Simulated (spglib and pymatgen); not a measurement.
Film: NaHoSe2, R-3m, hexagonal axes (No. 166), a = b = 4.0988 Å, c = 20.7781 Å, α = β = 90.00°, γ = 120.00°.

Substrate: SrTiO3, Pm-3m (No. 221), a = b = c = 3.9127 Å, α = β = γ = 90.00°; face (111).

Task: How well do low-index faces of NaHoSe2 match SrTiO3 (111)? Give a small common cell within about 3 % in length and 1 % in angle.

Result: This is not unique; one that fits is lattice matching after Zur and McGill, cells up to 250 Å², about 3 % in length and 1 % in angle, strain as put on the film; geometry alone, chemistry at the interface ignored.

```tsv
film face	film meshes	substrate meshes	area (Å²)	side 1 (Å)	side 2 (Å)	angle (°)	strain 1 (%)	strain 2 (%)
(001)	7	4	106.1	11.07	11.07	60.0	+2.1	+2.1
(100)	none	–	–	–	–	–	–	–
(110)	none	–	–	–	–	–	–	–
(012)	none	–	–	–	–	–	–	–
```

SrTiO3: Coordinates from mp-5229 of the Materials Project (computed, not measured).

The structure is the DFT-relaxed one (GGA, GGA+U or r2SCAN) of Materials Project entry mp-999474. Analysis: spglib and pymatgen, 0.01 Å.
